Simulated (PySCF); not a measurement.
Gas-phase reaction: SnHF₃ + H₂ → SnH₃F + F₂

Method: PySCF energies (xtb for GFN2) plus ideal-gas RRHO corrections (1 bar). † marks an energy on the PBE0/def2-TZVP geometry and frequencies; other levels use their own. All species are closed-shell singlets. B3LYP is the form with VWN-RPA correlation. Sn: scalar-relativistic def2 core potential, no spin-orbit coupling. SnHF₃, SnH₃F: computed as isolated molecules; such fragments, hydroxides, amides, oligomers or adducts are transient or little studied in the gas. The harmonic model lacks anharmonicity and excited electronic states, which grow with temperature; levels with a mode under 35 cm⁻¹ are left out.

ΔH° and ΔS° at 298 K: B3LYP/def2-TZVP† 614 kJ, 24 J/K; BLYP/def2-TZVP† 601 kJ, 24 J/K; GFN2-xTB 431 kJ, 6 J/K; HF/def2-TZVP† 656 kJ, 24 J/K.

Q: With the heat capacities included, give log10 K (1 bar) at 500, 600, 1000, 1200, 1600 K from B3LYP/def2-TZVP†, BLYP/def2-TZVP†, GFN2-xTB, HF/def2-TZVP†.

A: 
```
T (K)  B3LYP/def2-TZVP†  BLYP/def2-TZVP†  GFN2-xTB  HF/def2-TZVP†
-----  ----------------  ---------------  --------  -------------
500               -63.0            -61.6     -44.8          -67.4
600               -52.4            -51.2     -37.4          -56.1
1000              -31.2            -30.5     -22.6          -33.4
1200              -25.9            -25.3     -18.9          -27.7
1600              -19.3            -18.9     -14.3          -20.7
```
